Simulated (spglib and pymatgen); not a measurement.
Ca: a form to analyse

A powder of Ca is tetragonal.

Simulated powder pattern, Cu Kα, λ = 1.54184 Å (kinematic, ideal powder, no thermal factors, no anomalous dispersion; the 18 strongest lines at most, above 1 %, up to 2θ = 90°):

```json
[
 {"2θ (°)": "28.11", "I/Imax (%)": "55"},
 {"2θ (°)": "29.13", "I/Imax (%)": "100"},
 {"2θ (°)": "40.17", "I/Imax (%)": "20"},
 {"2θ (°)": "43.13", "I/Imax (%)": "7.9"},
 {"2θ (°)": "50.38", "I/Imax (%)": "38"},
 {"2θ (°)": "52.27", "I/Imax (%)": "17"},
 {"2θ (°)": "58.11", "I/Imax (%)": "5.9"},
 {"2θ (°)": "60.40", "I/Imax (%)": "10"},
 {"2θ (°)": "65.77", "I/Imax (%)": "7.7"},
 {"2θ (°)": "66.31", "I/Imax (%)": "7.5"},
 {"2θ (°)": "70.54", "I/Imax (%)": "6.1"},
 {"2θ (°)": "75.04", "I/Imax (%)": "5.1"},
 {"2θ (°)": "80.45", "I/Imax (%)": "8.3"},
 {"2θ (°)": "81.94", "I/Imax (%)": "7.9"},
 {"2θ (°)": "84.42", "I/Imax (%)": "7.3"},
 {"2θ (°)": "86.75", "I/Imax (%)": "1.7"}
]
```

Index the lines and give the lattice centring and cell parameters.

Centring I, a = 4.490 Å, b = 4.490 Å, c = 4.195 Å, α = 90.00°, β = 90.00°, γ = 90.00°. Lines: 28.11° (110), 29.13° (101), 40.17° (200), 43.13° (002), 50.38° (211), 52.27° (112), 58.11° (220), 60.40° (202), 65.77° (310), 66.31° (301), 70.54° (103), 75.04° (222), 80.45° (321), 81.94° (312), 84.42° (213), 86.75° (400). The structure behind the pattern has space group I4/mmm (No. 139); the lines alone need not fix it.

Coordinates from mp-166 of the Materials Project (computed, not measured). By spglib and pymatgen, symprec 0.01 Å.
